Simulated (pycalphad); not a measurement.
Source of the numbers: pycalphad with the COST 507 light-alloy database (1999); pressure 1 atm. The data set is of 1999 and partly superseded. Phase fractions are per mole of atoms.

Give the equilibrium state of Cu-71.9Al (at.%) at 500 K.


```
T = 500.00 K, P = 101325 Pa, N = 1 mol of atoms
G = -28634 J/mol, H = -8121 J/mol, S = 41.03 J/(mol K)  (SER reference)
chemical potentials (J/mol): Cu -62030, Al -15582
phase             fraction      x(Cu)      x(Al)
ALCU_THETA          0.8446     0.3326     0.6674
FCC_A1              0.1554   0.000703     0.9993
```

Give the equilibrium state of Cu-71.9Al (at.%) at 850 K.

ALCU_THETA, fraction 0.515, with 67.7 Al at.%; liquid, fraction 0.485, with 76.3 Al at.%.

Database names, with the compositions (at.%) that they take in these runs: ALCU_THETA: Al 67 Cu 32. FCC_A1 is fcc.
